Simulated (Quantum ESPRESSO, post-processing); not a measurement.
# Complex bands of TlSrI3 (cubic perovskite type) under compression and tension, part 4 of 4

How does squeezing or stretching TlSrI3 (cubic perovskite type) change its quality as a tunnel barrier?

Quantum ESPRESSO 7.5; plane-wave DFT, PBE, GBRV ultrasoft pseudopotentials.

So far. Step 6 (Ground state, a = 6.389 Å): The run needed 10 iterations to bring the estimated error under 1e-09 Ry.

The structure was built from a prototype and need not be the compound's stable phase.

### 9. Complex bands with pwcond.x, a = 6.58 Å

Level of this step: complex band structure by pwcond; plane-wave DFT, PBE, GBRV ultrasoft pseudopotentials (Quantum ESPRESSO).

a3.cbs.in reads:

```
&inputcond
  outdir = './out'
  prefixl = 'a3.scf'
  band_file = 'a3.cbs'
  ikind = 0
  ewind = 4.0
  epsproj = 1e-05
  nz1 = 7
  energy0 = 5.0
  denergy = -0.2
/
3
  0.00000000 0.00000000 1.00000000
  0.50000000 0.00000000 1.00000000
  0.50000000 0.50000000 1.00000000
31
```

Launch:

```bash
OMP_NUM_THREADS=1 mpirun -n 4 pwcond.x -in a3.cbs.in > a3.cbs.out
```

The program printed:

```text
[banner, memory and clock lines left out]
Program PWCOND v.7.5 starts
[citation notice left out]

[...]
./out/a3.scf.save/

[...]
negative rho (up, down):  1.144E-01 0.000E+00
     Reading collected, re-writing distributed wavefunctions

===== INPUT FILE containing the left lead =====

     GEOMETRY:

     lattice parameter (alat)  =      12.4344  a.u.
     the volume                =    1922.5351 (a.u.)^3
     the cross section         =     154.6143 (a.u.)^2
     l of the unit cell        =       1.0000 (alat)
[...]
Right moving states:
   k1(2pi/a)   k2(2pi/a)   E-Ef (eV)
  -0.0317892  -0.0000000  -0.8000000
  -0.0318261  -0.0000000  -0.8000000
 Left moving states:
   k1(2pi/a)   k2(2pi/a)   E-Ef (eV)
   0.0317892  -0.0000000  -0.8000000
   0.0318261  -0.0000000  -0.8000000

---  E-Ef =   -1.0000000  k =    0.5000000   0.5000000
---  ie =         31  ik =          3
 Nchannels of the left tip =            2
 Right moving states:
   k1(2pi/a)   k2(2pi/a)   E-Ef (eV)
  -0.1303959  -0.0000000  -1.0000000
  -0.1303959  -0.0000000  -1.0000000
 Left moving states:
   k1(2pi/a)   k2(2pi/a)   E-Ef (eV)
   0.1303958  -0.0000000  -1.0000000
   0.1303958  -0.0000000  -1.0000000

[...]
```

It took 8.5 min on 4 MPI ranks of AMD EPYC 9R45, shared host; peak memory 0.68 GiB; 34 min of CPU time.

Numbers from this step:

- peak of the smallest κ at the zone centre: 0.28 Å⁻¹
- energy of the peak at the zone centre: 1.6 eV
- peak of the smallest κ at (1/2, 0): 0.291 Å⁻¹
- peak of the smallest κ at (1/2, 1/2): 0.355 Å⁻¹

K across = (0, 0) in the cell's reciprocal vectors; values within 0.0025 1/Å of each other count once, columns are sorted by size at each energy, a dash where no further value was kept. Im kz of the slowest decaying states against energy, zero at the highest filled level of the SCF mesh:

```
energy (eV)  decay 1 (Å⁻¹)  decay 2 (Å⁻¹)  decay 3 (Å⁻¹)
      -1.00          0.163          0.287          0.529
      -0.80          0.102          0.249          0.444
      -0.40          0.178          0.198          0.404
      -0.20          0.116          0.198          0.378
       0.00          0.178          0.284          0.437
       0.20          0.212          0.333          0.439
       0.40          0.234          0.365          0.436
       0.80          0.261          0.403          0.416
       1.00          0.269          0.401          0.413
       1.20          0.275          0.381          0.419
       1.60           0.28           0.33          0.421
       1.80          0.279          0.295          0.418
       2.20          0.196          0.275          0.406
       2.40          0.103           0.27          0.396
       2.80          0.257          0.291          0.371
       3.00          0.149          0.249          0.357
       3.20          0.239          0.343           0.49
       3.60          0.109          0.202           0.22
       3.80          0.115          0.194          0.214
       4.20          0.077          0.209          0.248
       4.40          0.205          0.231          0.383
       4.80          0.187          0.331          0.359
       5.00           0.17          0.281          0.299
```

### 10. Self-consistent run, a = 6.772 Å

a4.scf.in reads:

```
&control
  prefix = 'a4.scf'
  outdir = './out'
  pseudo_dir = './pseudo'
  calculation = 'scf'
  tprnfor = .true.
/
&system
  ibrav = 0
  nat = 5
  ntyp = 3
  ecutwfc = 40
  ecutrho = 200
  occupations = 'fixed'
  nbnd = 26
/
&electrons
  conv_thr = 1e-09
  mixing_beta = 0.6
  electron_maxstep = 120
/
ATOMIC_SPECIES
  Tl  204.3800  tl_pbe_v1.2.uspp.F.UPF
  I   126.9045  i_pbe_v1.uspp.F.UPF
  Sr  87.6200  sr_pbe_v1.uspp.F.UPF
CELL_PARAMETERS angstrom
  6.77200000000000 0.00000000000000 0.00000000000000
  0.00000000000000 6.77200000000000 0.00000000000000
  0.00000000000000 0.00000000000000 6.77200000000000
ATOMIC_POSITIONS crystal
  Tl  0.000000000000 0.000000000000 0.000000000000
  I   0.500000000000 0.500000000000 0.000000000000
  Sr  0.500000000000 0.500000000000 0.500000000000
  I   0.500000000000 0.000000000000 0.500000000000
  I   0.000000000000 0.500000000000 0.500000000000
K_POINTS automatic
  4 4 4 0 0 0
```

Launch:

```bash
OMP_NUM_THREADS=1 mpirun -n 4 pw.x -nk 4 -in a4.scf.in > a4.scf.out
```

The program printed:

```text
[banner, memory and clock lines left out]
Program PWSCF v.7.5 starts
[...]
Message from routine setup:
[...]
number of electrons       =        44.00
     number of Kohn-Sham states=           26
     kinetic-energy cutoff     =      40.0000  Ry
     charge density cutoff     =     200.0000  Ry
[...]
number of k points=    10
[...]
Dense  grid:   100137 G-vectors     FFT dimensions: (  60,  60,  60)
[...]
negative rho (up, down):  1.142E-01 0.000E+00
     Starting wfcs are   34 randomized atomic wfcs
[...]
negative rho (up, down):  1.148E-01 0.000E+00
[...]
estimated scf accuracy    <       0.23236726 Ry
[...]
negative rho (up, down):  1.154E-01 0.000E+00
[...]
estimated scf accuracy    <       0.01929635 Ry
[...]
negative rho (up, down):  1.158E-01 0.000E+00
[...]
estimated scf accuracy    <       0.00221361 Ry
[...]
negative rho (up, down):  1.156E-01 0.000E+00
[...]
estimated scf accuracy    <       0.00021145 Ry
[...]
negative rho (up, down):  1.153E-01 0.000E+00
[...]
estimated scf accuracy    <       0.00001601 Ry
[...]
negative rho (up, down):  1.153E-01 0.000E+00
[...]
estimated scf accuracy    <       0.00001068 Ry
[...]
negative rho (up, down):  1.153E-01 0.000E+00
[...]
estimated scf accuracy    <       0.00000005 Ry
[...]
negative rho (up, down):  1.153E-01 0.000E+00
[...]
estimated scf accuracy    <       0.00000011 Ry
[...]
negative rho (up, down):  1.153E-01 0.000E+00
[...]
estimated scf accuracy    <       0.00000001 Ry
[...]
negative rho (up, down):  1.153E-01 0.000E+00
[...]
highest occupied, lowest unoccupied level (ev):     0.6366    3.0444
!    total energy              =    -412.47197862 Ry
     estimated scf accuracy    <          3.1E-10 Ry
[...]
one-electron contribution =    -104.06110492 Ry
     hartree contribution      =      66.83855362 Ry
     xc contribution           =    -225.33968431 Ry
     ewald contribution        =    -149.90974301 Ry
     convergence has been achieved in  10 iterations
     negative rho (up, down):  1.153E-01 0.000E+00
[...]
Total force =     0.000000     Total SCF correction =     0.000000
[...]
```

It took 13 s on 4 MPI ranks; peak memory 0.58 GiB.

Read from the output:

| Quantity | Value |
| --- | --- |
| free energy | -5611.9672 eV |
| valence top, on the run's zero | 0.6366 eV |
| conduction bottom, on the run's zero | 3.044 eV |
| gap by band count | 2.408 eV |

### 11. Complex band structure, a = 6.772 Å

a4.cbs.in, as its differences from the input of step 9:

```diff
@@ -2,4 +2,4 @@
   outdir = './out'
-  prefixl = 'a3.scf'
-  band_file = 'a3.cbs'
+  prefixl = 'a4.scf'
+  band_file = 'a4.cbs'
   ikind = 0
```

Launch:

```bash
OMP_NUM_THREADS=1 mpirun -n 4 pwcond.x -in a4.cbs.in > a4.cbs.out
```

The program printed:

```text
[banner, memory and clock lines left out]
Program PWCOND v.7.5 starts
[citation notice left out]

[...]
./out/a4.scf.save/

[...]
negative rho (up, down):  1.153E-01 0.000E+00
     Reading collected, re-writing distributed wavefunctions

===== INPUT FILE containing the left lead =====

     GEOMETRY:

     lattice parameter (alat)  =      12.7972  a.u.
     the volume                =    2095.7885 (a.u.)^3
     the cross section         =     163.7690 (a.u.)^2
     l of the unit cell        =       1.0000 (alat)
[...]
-0.1048486  -0.0000000  -0.8000000
  -0.1048486  -0.0000000  -0.8000000
 Left moving states:
   k1(2pi/a)   k2(2pi/a)   E-Ef (eV)
   0.1048485  -0.0000000  -0.8000000
   0.1048485  -0.0000000  -0.8000000

---  E-Ef =   -1.0000000  k =    0.5000000   0.5000000
---  ie =         31  ik =          3
 Nchannels of the left tip =            3
 Right moving states:
   k1(2pi/a)   k2(2pi/a)   E-Ef (eV)
  -0.1101021  -0.0000000  -1.0000000
  -0.2347326  -0.0000000  -1.0000000
  -0.2347326  -0.0000000  -1.0000000
 Left moving states:
   k1(2pi/a)   k2(2pi/a)   E-Ef (eV)
   0.1101021  -0.0000000  -1.0000000
   0.2347365  -0.0000000  -1.0000000
   0.2347365  -0.0000000  -1.0000000

[...]
```

Elapsed: 18 min, on 4 MPI ranks; peak memory 1.3 GiB.

This step gave:

- energy of the peak at the zone centre: 1.4 eV
- peak of the smallest κ at (1/2, 0): 0.297 Å⁻¹
- peak of the smallest κ at (1/2, 1/2): 0.36 Å⁻¹

K across = (0, 0) in the cell's reciprocal vectors; values within 0.0025 1/Å of each other count once, columns are sorted by size at each energy, a dash where no further value was kept. Im kz of the slowest decaying states against energy, zero at the highest filled level of the SCF mesh:

```csv
energy (eV),decay 1 (Å⁻¹),decay 2 (Å⁻¹),decay 3 (Å⁻¹)
-1.00,0.174,0.317,0.575
-0.80,0.174,0.294,0.502
-0.60,0.351,0.388,0.582
-0.40,0.375,0.419,0.789
-0.20,0.116,0.192,0.357
0.00,0.184,0.29,0.447
0.20,0.219,0.344,0.458
0.40,0.241,0.379,0.454
0.60,0.256,0.403,0.445
0.80,0.267,0.419,0.431
1.00,0.273,0.414,0.43
1.20,0.278,0.392,0.436
1.40,0.28,0.367,0.439
1.60,0.279,0.335,0.439
1.80,0.278,0.297,0.437
2.20,0.182,0.269,0.424
2.40,0.037,0.262,0.399
2.60,0.254,0.33,0.404
2.80,0.211,0.245,0.392
3.00,0.234,0.38,0.512
3.20,0.074,0.16,0.224
3.40,0.109,0.218,0.236
3.60,0.101,0.217,0.24
3.80,0.042,0.215,0.219
4.00,0.171,0.22,0.426
4.20,0.093,0.217,0.286
4.40,0.21,0.231,0.39
4.60,0.146,0.199,0.364
4.80,0.181,0.334,0.342
5.00,0.15,0.263,0.296
```

### 12. The series side by side

Energy, gap and decay by lattice constant:

```csv
a (Å),energy over the lowest (eV a cell),gap on the mesh (eV),slowest κ at mid-gap (1/Å),at k across,peak of κ at the zone centre (1/Å)
6.005,0.503,2.51,0.255,the zone centre,0.265
6.197,0.123,2.53,0.265,the zone centre,0.275
6.389,0.000,2.51,0.271,the zone centre,0.279
6.580,0.062,2.47,0.276,the zone centre,0.280
6.772,0.259,2.41,0.278,the zone centre,0.280
```

### 13. The arithmetic

Through 10 Å of barrier T ∝ exp(−2κd) is exp(−20 × 0.255) = 0.0061 at a = 6.005 Å and exp(−20 × 0.278) = 0.0038 at 6.772 Å, interfaces aside.

### 14. Outcome

- lattice constant of least energy: 6.410 Å
- at a = 6.005 Å: gap, slowest decay at mid-gap: 2.51 eV, 0.255 1/Å
- at a = 6.197 Å: gap, slowest decay at mid-gap: 2.53 eV, 0.265 1/Å
- at a = 6.389 Å: gap, slowest decay at mid-gap: 2.51 eV, 0.271 1/Å
- at a = 6.580 Å: gap, slowest decay at mid-gap: 2.47 eV, 0.276 1/Å
- at a = 6.772 Å: gap, slowest decay at mid-gap: 2.41 eV, 0.278 1/Å

In words: At a = 6.389 Å, the point nearest the energy minimum, the gap is 2.51 eV and the slowest state decays with κ = 0.271 1/Å at mid-gap (PBE, GBRV ultrasoft). A third-order Birch-Murnaghan fit puts the least energy at a = 6.410 Å. As the lattice grows from 6.00 to 6.77 Å the gap changes direction (2.51 to 2.41 eV) and the slowest decay at mid-gap rises (0.255 to 0.278 1/Å). Of the three points across the current, the slowest decay belongs to the zone centre throughout. In a two-band model κ at mid-gap is 0.5123 √(m* E_g/4) with m* in electron masses; the values here ask for m* of 0.39 to 0.49, while κ/E_g runs from 0.101 to 0.115 1/(Å eV). κ at mid-gap is interpolated between grid points. Where the gap is indirect this mass is a fitting number, not a band mass. The cubic structure is imposed; its stability was not tested, and many such compounds tilt or take other structures. Only three points across the current were solved, and the gap is that of the SCF mesh. A semilocal gap is too small, and so are decay constants deep inside it. Spin-orbit coupling is left out; depending on the atoms that carry the levels of interest, it can split and shift them by tenths of an eV to an eV or more.

[Logs are printed without paths, hosts, clocks, repeated set-up lines and the standing remarks that a program may print on its own settings, such as how far it seeks lower states.]

[Hosts, paths, dates, database ids (printed as entryN), source tags and the programs' standing remarks are cut or masked in the printed files.]

[Maps of the electrostatic potential energy from the unnamed code leave out the sawtooth potential of an applied field or a dipole correction, so their vacuum need not be flat; planar profiles and work functions include it.]
